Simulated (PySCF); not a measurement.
Gas-phase reaction: GeI₂ + 5 GeH₄ ⇌ 3 Ge₂H₆ + 2 HI

Computed with PySCF and rigid-rotor harmonic-oscillator thermochemistry at 1 bar. † marks an energy on the PBE0/def2-TZVP geometry and frequencies; other levels use their own. MP2 and CCSD(T) freeze the core. All species are closed-shell singlets. B3LYP is the form with VWN-RPA correlation. I: scalar-relativistic def2 core potential, no spin-orbit coupling. Ge: all electrons, no relativistic terms. MP2 isn't extrapolated to the basis-set limit; its ΔH°(298 K) is 33.5 kJ in def2-SVP and 14.7 kJ in def2-TZVPP. CCSD(T) isn't extrapolated to the basis-set limit; its ΔH°(298 K) is 36.5 kJ in def2-SVP and 6.9 kJ in def2-TZVPP. The harmonic model lacks anharmonicity and excited electronic states, which grow with temperature; levels with a mode under 35 cm⁻¹ are left out. Internal rotation in Ge₂H₆ is treated as a harmonic vibration of one conformer, which makes the entropy rough. Soft modes under 120 cm⁻¹ make the harmonic entropy rough for GeI₂.

```
level               ΔE electronic, kJ  ΔH°(298 K), kJ  ΔS°(298 K), J/K  ΔG°(2500 K), kJ
------------------  -----------------  --------------  ---------------  ---------------
B3LYP/def2-TZVP†                   64              63             -109              238
BLYP/def2-TZVP†                    82              81             -109              256
CCSD(T)/def2-SVP†                  38              37             -109              211
HF/def2-TZVP†                      65              64             -109              239
MP2/def2-SVP†                      35              33             -109              208
PBE/def2-SVP                       45              43             -107              213
PBE/def2-TZVP†                     42              41             -109              216
PBE0/def2-QZVP†                    27              26             -109              201
PBE0/def2-SVP†                     28              27             -109              202
LDA/def2-TZVP†                     -1              -2             -109              173
ωB97M-V/def2-TZVP†                 33              32             -109              207
```
ΔH° is lowest at LDA/def2-TZVP† and highest at BLYP/def2-TZVP†. No reference value is set beside these.
